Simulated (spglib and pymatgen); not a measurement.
# Rb2TlGaF6 in Fm-3m

Space group Fm-3m (No. 225); a = 9.1906 Å, b = 9.1906 Å, c = 9.1906 Å, α = 90.00°, β = 90.00°, γ = 90.00°

```
atom  site  symmetry       x       y       z
----  ----  --------  ------  ------  ------
Rb      8c      -43m  0.2500  0.2500  0.2500
Tl      4b      m-3m  0.5000  0.5000  0.5000
Ga      4a      m-3m  0.0000  0.0000  0.0000
F      24e      4m.m  0.0000  0.0000  0.2103
```

Question: Describe the stacking of atomic layers parallel to (211) and the surface mesh of an ideal cut.

Answer: Surface mesh 6.499 Å × 15.919 Å, angle 90.0°, area 103.45 Å². The stacking repeats (up to a lateral shift) every 1.876 Å. Layers (atoms within 0.1 Å grouped), per mesh:

```csv
layer,height (Å),atoms,formal charge,gap to next (Å)
1,0.00,F,-1,0.30
2,0.30,Ga Tl Rb2,+6,0.30
3,0.60,F,-1,0.49
4,1.09,F2,-2,0.30
5,1.39,F2,-2,0.49
```

With formal charges Rb +1, Tl +1, Ga +3, F -1: the layers are charged, but a repeat unit that starts at layer 5 has no dipole, Tasker type II (non-polar for that cut).

Structure: Materials Project mp-989565, relaxed with DFT. (spglib and pymatgen; tolerance 0.01 Å.)
